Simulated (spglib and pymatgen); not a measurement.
# Li3NdSb2 structure problem

A powder of Li$_{3}$NdSb$_{2}$ is trigonal.

Simulated powder pattern, Fe Kα, λ = 1.93735 Å (kinematic, ideal powder, no thermal factors, no anomalous dispersion; the 18 strongest lines at most, above 1 %, up to 2θ = 90°):

| 2θ (°) | I/Imax (%) |
|---|---|
| 15.16 | 23 |
| 30.58 | 2.9 |
| 32.15 | 100 |
| 42.07 | 58 |
| 46.61 | 3.0 |
| 49.89 | 39 |
| 52.45 | 6.6 |
| 55.36 | 22 |
| 59.66 | 2.6 |
| 60.61 | 17 |
| 63.67 | 5.8 |
| 67.26 | 15 |
| 70.66 | 5.4 |
| 77.73 | 8.4 |
| 82.24 | 15 |
| 84.97 | 17 |
| 88.24 | 16 |
| 89.32 | 7.5 |

Task: Index the lines and give the lattice centring and cell parameters.

Result: Centring P, a = b = 4.5932 Å, c = 7.3457 Å, α = β = 90.00°, γ = 120.00°. Lines: 15.16° (0001), 30.58° (0002), 32.15° (0 1 -1 1)+(1 0 -1 1), 42.07° (1 0 -1 2)+(0 1 -1 2), 46.61° (0003), 49.89° (1 1 -2 0), 52.45° (1 1 -2 1), 55.36° (1 0 -1 3)+(0 1 -1 3), 59.66° (1 1 -2 2), 60.61° (2 0 -2 1)+(0 2 -2 1), 63.67° (0004), 67.26° (0 2 -2 2)+(2 0 -2 2), 70.66° (1 1 -2 3), 77.73° (0 2 -2 3)+(2 0 -2 3), 82.24° (1 2 -3 1)+(2 1 -3 1), 84.97° (1 1 -2 4), 88.24° (2 1 -3 2)+(1 2 -3 2), 89.32° (0 1 -1 5)+(1 0 -1 5). The structure behind the pattern has space group P-3m1 (No. 164); the lines alone need not fix it.

Structure: Materials Project mp-1018769, relaxed with DFT. Worked out with spglib and pymatgen to 0.01 Å.
